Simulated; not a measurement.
# H-type YCl2 bilayer (3R stacking) in a perpendicular field

What dipole does a perpendicular field induce in the H-type YCl2 bilayer (3R stacking)? A positive field points along +c.

Program: an electronic-structure code. Level of theory: plane-wave DFT, PBE-D3(BJ), built-in PAW. Results are calculated unless marked as measured.

Most raw output is cut from this account.

## (1) The structure

The cell holds 6 atoms: 4 Cl and 2 Y. Its edges and angles: a = 3.745 Å, b = 3.745 Å, c = 28.497 Å, α = 90.0°, β = 90.0°, γ = 120.0°. Regions: layer 1: 2H-YCl2, 3 atoms (2 Cl and 1 Y); layer 2: 2H-YCl2, 3 atoms (2 Cl and 1 Y). Vacuum lies along c.

## (2) Relaxation

The starting cell is a guess, so the in-plane lattice and the atoms are relaxed first, with the slab cut off from its images along the normal. The program lengthens the vector along the normal by itself, so c and the volume that it reports differ from the typed ones.

The input, input.yaml:

```yaml
crystal:
  lattice:
    - [3.74484, 0.0, 0.0]
    - [-1.87242, 3.2431265731, 0.0]
    - [0.0, 0.0, 28.4966653295]
  atoms:
    - { symbol: Cl, position: [0.3333333333, 0.6666666667, 0.3158264273] }
    - { symbol: "Y", position: [0.0, 0.0, 0.3807170491] }
    - { symbol: Cl, position: [0.3333333333, 0.6666666667, 0.4456076709] }
    - { symbol: Cl, position: [0.6666666667, 0.3333333333, 0.5543923291] }
    - { symbol: "Y", position: [0.3333333333, 0.6666666667, 0.6192829509] }
    - { symbol: Cl, position: [0.6666666667, 0.3333333333, 0.6841735727] }
  periodic: [true, true, false]
kpoints:
  mp_grid: { grid: [12, 12, 1] }
hamiltonian:
  xc: pbe
  dispersion: d3bj
scf:
  occupations: { method: fermi_dirac, width: 0.05 }
  convergence: { dr2_threshold: 1.0e-09 }
relax:
  f_tol: 0.004
  max_steps: 90
  cell: {}
output:
  write_potential: true
  write_density: true
  volumetric_format: npy
```

Run with:

```console
$ dft run input.yaml --threads 2 --pin off --max-ram 3072MiB --backend cpu --events-out ev --progress --plain --runs-dir out
```

The job ended after 84 s (2 threads of AMD EPYC 9R45, shared host; peak memory 0.83 GiB; 2.1 min of CPU time).

The steps of the relaxation:

```csv
step,energy less that of the first step (eV),largest force component (eV/Å),volume (Å³)
1,0.0000,0.9761,544.01
2,-0.3376,0.2784,538.75
3,-0.3741,0.0470,531.61
4,-0.3748,0.0405,530.27
5,-0.3760,0.0073,531.20
6,-0.3761,0.0047,531.23
7,-0.3761,0.0003,531.18
8*,-0.3760,0.0003,531.18
```

Relaxation steps marked * repeat the geometry before them on a plane-wave basis chosen anew for their cell, so energy and pressure can jump there.

The run keeps the 6 symmetry operations that it works with, so distortions that break them were not tested.

```
cell as run  before  after  change
      a (Å)   3.745  3.700  -1.2 %
      b (Å)   3.745  3.700  -1.2 %
```

The atoms that moved most (Å, along periodic axes as changes of fractional coordinates times the final cell, across vacuum about the mean position):

| atom | dx | dy | dz | length |
| --- | --- | --- | --- | --- |
| Cl1 | 0.000 | 0.000 | 0.358 | 0.358 |
| Cl6 | 0.000 | 0.000 | -0.358 | 0.358 |
| Y2 | 0.000 | 0.000 | 0.208 | 0.208 |
| Y5 | 0.000 | 0.000 | -0.208 | 0.208 |
| Cl4 | 0.000 | 0.000 | -0.051 | 0.051 |
| Cl3 | 0.000 | 0.000 | 0.051 | 0.051 |

Final coordinates:

```xyz
6
Lattice="3.7004 0.0000 0.0000 -1.8502 3.2046 0.0000 0.0000 0.0000 44.7933" Properties=species:S:1:pos:R:3
Cl    0.0000    2.1364    9.3578
Y     0.0000    0.0000   11.0573
Cl    0.0000    2.1364   12.7494
Cl    1.8502    1.0682   15.7471
Y     0.0000    2.1364   17.4394
Cl    1.8502    1.0682   19.1391
```

Numbers from this step:

```
energy at zero smearing : -12028.4115 eV
```

The lattice constant a goes from 3.745 to 3.700 Å.

## (3) Atoms held, field 0

A sawtooth potential applies the field, turning back in the middle of the vacuum. With the dipole correction the typed value is the field outside the slab. The induced dipole is small, so the SCF threshold is tight.

The cell differs from the one that the last finished run ended in (c 44.793 → 27.781 Å).

The input, input.yaml:

```yaml
crystal:
  lattice:
    - [3.7004059137, 0.0, 0.0]
    - [-1.8502029569, 3.2046455256, 0.0]
    - [0.0, 0.0, 27.7813028709]
  atoms:
    - { symbol: Cl, position: [0.3333333333, 0.6666666667, 0.3239588885] }
    - { symbol: "Y", position: [0.0, 0.0, 0.3851363529] }
    - { symbol: Cl, position: [0.3333333333, 0.6666666667, 0.4460419639] }
    - { symbol: Cl, position: [0.6666666667, 0.3333333333, 0.5539459599] }
    - { symbol: "Y", position: [0.3333333333, 0.6666666667, 0.6148602662] }
    - { symbol: Cl, position: [0.6666666667, 0.3333333333, 0.6760411115] }
kpoints:
  mp_grid: { grid: [12, 12, 1] }
  band_path:
    path: [[0, 0, 0], [0.5, 0, 0], [0.33333333, 0.33333333, 0], [0, 0, 0]]
    npoints: 16
hamiltonian:
  xc: pbe
  dispersion: d3bj
scf:
  occupations: { method: fermi_dirac, width: 0.05 }
  convergence: { dr2_threshold: 1.0e-10 }
efield:
  axis: 3
  dipole_correction: true
  ramp_position: 0.97
  ramp_width: 0.06
  amplitude: 0
output:
  dos: { projected: true, e_range: [-6, 5] }
  bader: true
  write_potential: true
  write_density: true
  volumetric_format: npy
  elf: true
```

It took 29 s on 2 threads; peak memory 0.7 GiB.

This step gave:

| Item | Value |
| --- | --- |
| energy at zero smearing | -12028.4128 eV |
| work function, upper face | 4.073 eV |
| dipole along the normal | -1.39e-6 e·Å |

Running mean over a fixed 2.7 Å (it still follows the layers) of the planar mean; the ramp of the sawtooth is left out. The electron's electrostatic potential energy less the Fermi level by z:

```csv
z (Å),electron's electrostatic potential energy less the Fermi level (eV)
4,4.07
5,4.07
6,4.06
7,3.56
8,0.0969
9,-3.79
10,-8.43
11,-8.33
12,-6.17
13,-1.40
14,0.0326
15,-2.07
16,-7.33
17,-8.19
18,-7.96
19,-2.67
20,0.957
21,3.84
22,4.06
23,4.07
24,4.07
```

The density of states has structure finer than the step of the table below, so its rows give means over 0.25 eV, whole bins alone (the curve runs from -6 to 1.58 eV). Peaks (eV: height): -5.810: 37.9, -5.700: 24.9, -5.230: 24.7, -4.760: 29.6, -0.020: 10.6.

Table of density of states by energy, zero at the Fermi level; means over each step:

```csv
energy (eV),density of states (states/eV a cell)
-5.75,14.5
-5.50,4.70
-5.25,14.3
-5.00,10.3
-4.75,20.6
-4.50,6.64
-4.25,0.0610
-4.00,0
-3.75,0
-3.50,0
-3.25,0
-3.00,0
-2.75,0
-2.50,0
-2.25,0
-2.00,0
-1.75,0
-1.50,0
-1.25,0
-1.00,0
-0.75,0
-0.50,0
-0.25,3.65
0.00,7.49
0.25,3.53
0.50,1.04
0.75,0.0358
1.00,0
```

Projected DOS per atom over height of the atomic layer and energy from the Fermi level. Layers: Cl Y Cl Cl Y Cl from below.

Ten even steps from '0' (0.00 states/eV) to '9' (4.41 states/eV), each cell a mean:
```
000000
000000
000000
010010
060060
030030
000000
000000
000000
000000
000000
000000
000000
000000
000000
000000
000000
202202
918919
616616
302203
514415
```
Columns: height of the atomic layer (Å) from 9 to 18.8 (not evenly spaced); rows upwards: energy from the Fermi level (eV) from -5.96 to 1.6.

The electronic bands at the labelled points (eV, zero at the Fermi level):

```csv
point,band 21,band 22,band 23,band 24,band 25,band 26,band 27,band 28
Γ,-4.59,-4.55,-4.55,-4.41,0.46,0.68,1.70,1.78
halfway,-4.78,-4.72,-4.71,-4.48,-0.02,0.03,2.23,2.30
M,-4.81,-4.79,-4.70,-4.64,-0.28,-0.26,2.72,2.82
halfway,-5.17,-5.08,-4.76,-4.69,0.03,0.03,2.96,3.00
K,-5.26,-5.24,-4.80,-4.76,0.44,0.44,2.50,2.50
halfway,-4.89,-4.85,-4.61,-4.49,-0.02,0.01,2.07,2.16
Γ,-4.59,-4.55,-4.55,-4.41,0.46,0.68,1.70,1.78
```

Valence density in the ca plane at fractional y = 0.667, with atoms of Cl and Y within 0.2 Å of it. It is the smooth field of the valence electrons, not physical close to the nuclei.

Ten even steps from '0' (0.0 e/Å³) to '9' (3.5 e/Å³), each cell a mean:
```
00000000000000000000000000000000000000000000
00000000000000000000000010000000000001100000
00000000000000000000000000000000000000000000
00000000000000000001100000001100000000000110
00000000000000000023321000013321000000002453
00000000000000000134342000134342000000014898
00000000000000000142142000133143000000016999
00000000000000000134441000134442000000014897
00000000000000000012321000012321000000001342
00000000000000000000000000000000000000000000
```
Columns run along c (16.0 Å, from fractional 0.07 to 0.64 of the cell), rows up along a (3.7 Å). Atoms in or near the plane, at fractional coordinates: Cl at (0.32, 0.33), Cl at (0.45, 0.33), Y at (0.61, 0.33).

Electrostatic potential energy in the ca plane at fractional y = 0.667, with atoms of Cl and Y within 0.2 Å of it. With pseudopotentials it is smooth inside the atoms' cores, unlike the true potential.

Ten even steps from '0' (-52 eV) to '9' (5 eV), each cell a mean:
```
99999999999999999999998777889999999999999989
99999999999999999999998777889999999998899999
99999999999999999999998877889999999999999888
99999999999999999998888888888899999999988767
99999999999999999975468999885468999999985323
99999999999999999840027999851016999999862000
99999999999999999720017999840005999999861000
99999999999999999841138999861026999999873000
99999999999999999986578888886568999999986334
99999999999999999999998888899999999999988777
```
Columns run along c (16.0 Å, from fractional 0.07 to 0.64 of the cell; values clipped at the 3rd and 97th percentile), rows up along a (3.7 Å). Atoms in or near the plane, at fractional coordinates: Cl at (0.32, 0.33), Cl at (0.45, 0.33), Y at (0.61, 0.33).

ELF in the ca plane at fractional y = 0.667, with atoms of Cl and Y within 0.2 Å of it. It is the smooth field of the valence electrons, not physical close to the nuclei.

Values, 6 rows by 16 columns, each cell a mean:
```
0.00 0.00 0.00 0.00 0.00 0.01 0.08 0.13 0.20 0.20 0.13 0.07 0.24 0.73 0.44 0.14
0.00 0.00 0.00 0.00 0.00 0.03 0.23 0.31 0.16 0.16 0.31 0.18 0.20 0.68 0.37 0.13
0.00 0.00 0.00 0.00 0.01 0.21 0.74 0.82 0.30 0.30 0.82 0.68 0.07 0.29 0.26 0.61
0.00 0.00 0.00 0.00 0.02 0.36 0.85 0.63 0.50 0.49 0.63 0.84 0.13 0.05 0.54 0.71
0.00 0.00 0.00 0.00 0.02 0.33 0.84 0.74 0.47 0.46 0.74 0.82 0.11 0.07 0.47 0.78
0.00 0.00 0.00 0.00 0.00 0.14 0.63 0.74 0.22 0.21 0.74 0.55 0.09 0.44 0.22 0.40
```
Columns run along c (16.0 Å, from fractional 0.07 to 0.64 of the cell), rows up along a (3.7 Å). Atoms in or near the plane, at fractional coordinates: Cl at (0.32, 0.33), Cl at (0.45, 0.33), Y at (0.61, 0.33).

The work function of the upper face is 4.07 eV.

## (4) Atoms held, field 0.05 V/Å

Edit input.yaml of step 3 so:

```diff
@@ -28,6 +28,4 @@
   ramp_width: 0.06
-  amplitude: 0
+  amplitude: 0.05
 output:
-  dos: { projected: true, e_range: [-6, 5] }
-  bader: true
   write_potential: true
@@ -35,2 +33 @@
   volumetric_format: npy
-  elf: true
```

The job ended after 15 s (2 threads; peak memory 0.62 GiB).

The dipole is 0.0359 e·Å.

## (5) Atoms held, field -0.05 V/Å

Edit input.yaml of step 4 so:

```diff
@@ -28,3 +28,3 @@
   ramp_width: 0.06
-  amplitude: 0.05
+  amplitude: -0.05
 output:
```

Run time: 19 s. Hardware: 2 threads; peak memory 0.62 GiB; 27 s of CPU time.

The dipole is -0.0359 e·Å.

## (6) Single point, field 0.1 V/Å

Edit input.yaml of step 5 so:

```diff
@@ -28,3 +28,3 @@
   ramp_width: 0.06
-  amplitude: -0.05
+  amplitude: 0.1
 output:
```

Run time: 14 s. Hardware: 2 threads; peak memory 0.6 GiB.

The dipole is 0.0718 e·Å.

## (7) Atoms held, field 0.2 V/Å

Edit input.yaml of step 6 so:

```diff
@@ -28,3 +28,3 @@
   ramp_width: 0.06
-  amplitude: 0.1
+  amplitude: 0.2
 output:
```

Run time: 17 s. Hardware: 2 threads; peak memory 0.61 GiB; 24 s of CPU time.

The dipole is 0.144 e·Å.

## (8) Single point, field 0.3 V/Å

Edit input.yaml of step 7 so:

```diff
@@ -28,4 +28,6 @@
   ramp_width: 0.06
-  amplitude: 0.2
+  amplitude: 0.3
 output:
+  dos: { projected: true, e_range: [-6, 5] }
+  bader: true
   write_potential: true
@@ -33 +35,2 @@
   volumetric_format: npy
+  elf: true
```

Run time: 31 s. Hardware: 2 threads; peak memory 0.66 GiB.

The dipole is 0.216 e·Å.

## (9) Response, atoms held

This step: plane-wave DFT, PBE-D3(BJ), built-in PAW; response to a field along the normal, atoms held.

The dipoles give the slope, and the difference of two potentials shows where the field is screened.

This step gave:

```
equivalent conductor thickness p/(ε₀AE) : 10.96 Å
distance between the outer atoms        : 9.781 Å
```

The dipole of the cell by applied field:

```csv
applied field (V/Å),dipole of the cell (e·Å)
-0.050,-0.0359
0.000,-1.4e-6
0.050,0.0359
0.100,0.0718
0.200,0.144
0.300,0.216
```

Local field over the applied field, running mean. From the potentials at -0.05 and 0.05 V/Å; running mean over 2.5 Å. Table of local field over applied field by z:

```
z (Å)  local field over applied field
    5                           0.999
    6                           0.986
    7                           0.882
    8                           0.591
    9                           0.300
   10                           0.138
   11                          0.0629
   12                         -0.0141
   13                         -0.0246
   14                         -0.0270
   15                         -0.0246
   16                        -0.00175
   17                          0.0781
   18                           0.163
   19                           0.353
   20                           0.663
   21                           0.922
   22                           0.992
   23                           0.999
```

Electrons, planar mean, per unit field. The induced electron density by z:

z (Å), induced electron density (e/Å³ per V/Å) and a bar from the least value:
```
      4.5    0.00000 ###############
      5.0    0.00000 ###############
      5.5    0.00001 ###############
      6.0    0.00005 ################
      6.5    0.00019 ################
      7.0    0.00060 ##################
      7.5    0.00165 #######################
      8.0    0.00328 ##############################
      8.5    0.00268 ###########################
      9.0    0.00099 ####################
      9.5   -0.00029 ##############
     10.0   -0.00043 #############
     10.5    0.00149 ######################
     11.0    0.00099 ####################
     11.5    0.00011 ################
     12.0   -0.00020 ##############
     12.5    0.00012 ################
     13.0    0.00005 ################
     13.5    0.00004 ###############
     14.0   -0.00001 ###############
     14.5   -0.00004 ###############
     15.0   -0.00009 ###############
     15.5    0.00002 ###############
     16.0    0.00013 ################
     16.5   -0.00034 ##############
     17.0   -0.00173 ########
     17.5   -0.00054 #############
     18.0    0.00073 ###################
     18.5   -0.00023 ##############
     19.0   -0.00166 ########
     19.5   -0.00342 
     20.0   -0.00261 ####
     20.5   -0.00109 ##########
     21.0   -0.00036 ##############
     21.5   -0.00011 ###############
     22.0   -0.00003 ###############
     22.5   -0.00001 ###############
     23.0    0.00000 ###############
     23.5    0.00000 ###############
```

By hand: between -0.05 and 0.05 V/Å the dipole changes by 0.07183 e·Å, a slope of 0.7183 e·Å²/V. A perfect conductor of thickness t has p = ε₀AEt, so t = 180.95 × 0.7183 / 11.858 = 10.96 Å (e/ε₀ = 180.95 V·Å, A in Å²).

The induced dipole is that of a conductor 10.96 Å thick.

## (10) The same run with other settings: efield.amplitude = 0.02

This step: plane-wave DFT, PBE-D3(BJ), built-in PAW.

A run with a changed input: it repeats the earlier run at 0.05 V/Å with efield.amplitude from 0.05 to 0.02.

Edit input.yaml of step 8 so:

```diff
@@ -28,6 +28,4 @@
   ramp_width: 0.06
-  amplitude: 0.3
+  amplitude: 0.02
 output:
-  dos: { projected: true, e_range: [-6, 5] }
-  bader: true
   write_potential: true
@@ -35,2 +33 @@
   volumetric_format: npy
-  elf: true
```

Wall time 14 s (2 threads); peak memory 0.62 GiB.

Numbers from this step:

| Quantity | Value |
| --- | --- |
| energy at zero smearing | -12028.4130 eV |
| dipole along the normal | 0.01437 e·Å |

Electronic bands along the path, in eV, zero at the Fermi level:

```
  point  band 21  band 22  band 23  band 24  band 25  band 26  band 27  band 28
      Γ    -4.59    -4.55    -4.55    -4.41     0.46     0.68     1.70     1.78
halfway    -4.78    -4.72    -4.71    -4.48    -0.02     0.03     2.23     2.30
      M    -4.80    -4.79    -4.70    -4.64    -0.28    -0.26     2.72     2.82
halfway    -5.17    -5.08    -4.76    -4.69     0.03     0.03     2.96     3.00
      K    -5.26    -5.24    -4.79    -4.77     0.44     0.44     2.50     2.50
halfway    -4.89    -4.85    -4.61    -4.49    -0.02     0.01     2.07     2.16
      Γ    -4.59    -4.55    -4.55    -4.41     0.46     0.68     1.70     1.78
```

```csv
quantity,this run,earlier run,difference
dipole along the normal (e·Å),0.01437,0.03591,-0.022
```

The applied field differs, and the slope found earlier predicts a dipole of 0.0144 e·Å; this run gives 0.0144 e·Å, in line with it.

## (11) A changed input: efield.amplitude = -0.1

Another changed input: it repeats the earlier run at 0.05 V/Å with efield.amplitude from 0.05 to -0.1.

Edit input.yaml of step 10 so:

```diff
@@ -28,3 +28,3 @@
   ramp_width: 0.06
-  amplitude: 0.02
+  amplitude: -0.1
 output:
```

Wall time 14 s (2 threads); peak memory 0.61 GiB; 24 s of CPU time.

This step gave:

```
energy at zero smearing : -12028.4164 eV
dipole along the normal : -0.07184 e·Å
```

The electronic bands at the labelled points (eV, zero at the Fermi level):

```csv
point,band 21,band 22,band 23,band 24,band 25,band 26,band 27,band 28
Γ,-4.59,-4.55,-4.55,-4.41,0.46,0.68,1.70,1.78
halfway,-4.78,-4.72,-4.71,-4.48,-0.02,0.03,2.23,2.30
M,-4.81,-4.79,-4.70,-4.64,-0.28,-0.26,2.73,2.82
halfway,-5.16,-5.08,-4.76,-4.68,0.03,0.04,2.96,3.00
K,-5.27,-5.23,-4.81,-4.75,0.44,0.44,2.50,2.50
halfway,-4.90,-4.84,-4.61,-4.48,-0.02,0.01,2.06,2.16
Γ,-4.59,-4.55,-4.55,-4.41,0.46,0.68,1.70,1.78
```

```csv
quantity,this run,earlier run,difference
dipole along the normal (e·Å),-0.07184,0.03591,-0.11
```

The applied field differs, and the slope found earlier predicts a dipole of -0.0718 e·Å; this run gives -0.0718 e·Å, in line with it.

## (12) Summary of results

```
gap without field                          : none
work function, upper face                  : 4.07 eV
equivalent conductor thickness, atoms held : 11.0 Å
```

What this shows: The induced dipole equals that of a perfect conductor 10.96 Å thick, while the outer atoms lie 9.78 Å apart. There is no gap over 0.03 eV, with or without the field. The main runs have no spin polarisation; a magnetic state could lie lower and would change these results. Spin-orbit coupling is left out.

[Logs are printed without paths, hosts, clocks, repeated set-up lines and the standing remarks that a program may print on its own settings, such as how far it seeks lower states.]

[Hosts, paths, dates, database ids (printed as entryN), source tags and the programs' standing remarks are cut or masked in the printed files.]

[Maps of the electrostatic potential energy from the program leave out the sawtooth potential of an applied field or a dipole correction, so their vacuum need not be flat; planar profiles and work functions include it.]

[The density of states shown here was stored with 400 of the rows of the run's finer table, so its peaks can read low, often by over a quarter, or be missed, and its means over a window can be off by a tenth or more.]
